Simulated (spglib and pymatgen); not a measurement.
Ba3TbIrRuO9 structure problem

A powder of Ba₃TbIrRuO₉ is hexagonal.

Simulated powder pattern, Cu Kα, λ = 1.54184 Å (kinematic, ideal powder, no thermal factors, no anomalous dispersion; the 18 strongest lines at most, above 1 %, up to 2θ = 90°):

| 2θ (°) | I/Imax (%) |
|---|---|
| 18.20 | 15 |
| 24.99 | 19 |
| 29.74 | 64 |
| 29.98 | 100 |
| 34.99 | 13 |
| 39.41 | 14 |
| 42.74 | 35 |
| 46.48 | 14 |
| 46.73 | 8.1 |
| 53.08 | 24 |
| 53.23 | 20 |
| 56.30 | 11 |
| 56.52 | 7.6 |
| 62.30 | 18 |
| 65.10 | 11 |
| 70.54 | 11 |
| 85.28 | 8.6 |
| 86.37 | 11 |

Q: What lattice and cell parameters give these lines?

A: Centring P, a = 5.961 Å, b = 5.961 Å, c = 14.776 Å, α = 90.00°, β = 90.00°, γ = 120.00°. Lines: 18.20° (1 0 -1 1), 24.99° (1 0 -1 3), 29.74° (1 0 -1 4), 29.98° (1 1 -2 0), 34.99° (1 0 -1 5), 39.41° (2 0 -2 3), 42.74° (2 0 -2 4), 46.48° (1 0 -1 7), 46.73° (2 0 -2 5), 53.08° (2 1 -3 4), 53.23° (3 0 -3 0), 56.30° (2 0 -2 7), 56.52° (2 1 -3 5), 62.30° (2 2 -4 0), 65.10° (2 1 -3 7), 70.54° (3 1 -4 4), 85.28° (1 1 -2 12), 86.37° (4 1 -5 0). The structure behind the pattern has space group P6₃mc (No. 186); the lines alone need not fix it.

Structure: Materials Project mp-1228219, relaxed with DFT. Analysis: spglib and pymatgen, 0.01 Å.
